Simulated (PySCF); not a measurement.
Gas-phase reaction: Al2O + 4 H ⇌ AlH3 + AlOH

Energies from PySCF (xtb for GFN2), thermal terms from the rigid-rotor harmonic-oscillator model, ideal gas at 1 bar. † marks an energy on the PBE0/def2-TZVP geometry and frequencies; other levels use their own. Open shells (unrestricted): H (multiplicity 2); the rest are closed-shell singlets. GFN2 has no spin-polarisation term. AlH3: computed as isolated molecules; such fragments, hydroxides, amides, oligomers or adducts are transient or little studied in the gas.

PBE/def2-TZVP† gives ΔH°(298 K) = -739 kJ.

### Question
What do ωB97M-V/def2-TZVP†, GFN2-xTB, PBE0/def2-TZVP give?

### Answer
ωB97M-V/def2-TZVP†: -766 kJ; GFN2-xTB: -1118 kJ; PBE0/def2-TZVP: -748 kJ. For scale, ΔH°(298 K) is -739 kJ at this level, -766 kJ at ωB97M-V/def2-TZVP†, and runs from -1118 to -583 kJ over the 18 levels computed.
